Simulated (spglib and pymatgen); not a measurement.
Space group I4/m (No. 87); a = 7.6442 Å, b = 7.6442 Å, c = 10.9781 Å, α = 90.00°, β = 90.00°, γ = 90.00°

| atom | site | symmetry | x | y | z |
|---|---|---|---|---|---|
| Rb | 4d | -4.. | 0.0000 | 0.5000 | 0.2500 |
| Te | 2a | 4/m.. | 0.0000 | 0.0000 | 0.0000 |
| Br | 8h | m.. | 0.2732 | 0.2265 | 0.0000 |
| Br | 4e | 4.. | 0.0000 | 0.0000 | 0.2476 |

Q: Treat the ions as point charges Rb +1, Te +4, Br -1: what are the Madelung potentials and the lattice sum per formula unit?

A: Ewald energy -84.42 eV per Rb2TeBr6 (-8145 kJ/mol). Potentials: Rb (4d) -7.19 V, Te (2a) -25.70 V, Br (8h) 8.59 V, Br (4e) 8.65 V (zero of potential: the cell average). This is the point-charge term alone, without repulsion, polarisation or covalency.

Structure: Materials Project mp-570324, relaxed with DFT. (spglib and pymatgen; tolerance 0.01 Å.)
